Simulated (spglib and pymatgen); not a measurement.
A powder of Ho2TeO2 is tetragonal.

Simulated powder pattern, Cu Kα, λ = 1.54184 Å (kinematic, ideal powder, no thermal factors, no anomalous dispersion; the 18 strongest lines at most, above 1 %, up to 2θ = 90°):

```tsv
2θ (°)	I/Imax (%)
14.31	3.2
23.96	2.0
31.60	100
32.52	40
43.89	8.8
44.02	1.9
46.65	20
55.68	23
57.44	37
65.98	11
68.11	6.2
72.96	8.9
77.02	7.8
77.52	7.0
84.64	5.6
```

Q: Assign Miller indices and find the cell.

A: Centring I, a = 3.8938 Å, b = 3.8938 Å, c = 12.3762 Å, α = 90.00°, β = 90.00°, γ = 90.00°. Lines: 14.31° (002), 23.96° (101), 31.60° (103), 32.52° (110), 43.89° (006), 44.02° (114), 46.65° (200), 55.68° (116), 57.44° (213), 65.98° (206), 68.11° (220), 72.96° (109), 77.02° (303), 77.52° (310), 84.64° (226). The structure behind the pattern has space group I4/mmm (No. 139); the lines alone need not fix it.

Structure: Materials Project mp-1178173, relaxed with DFT. Worked out with spglib and pymatgen to 0.01 Å.
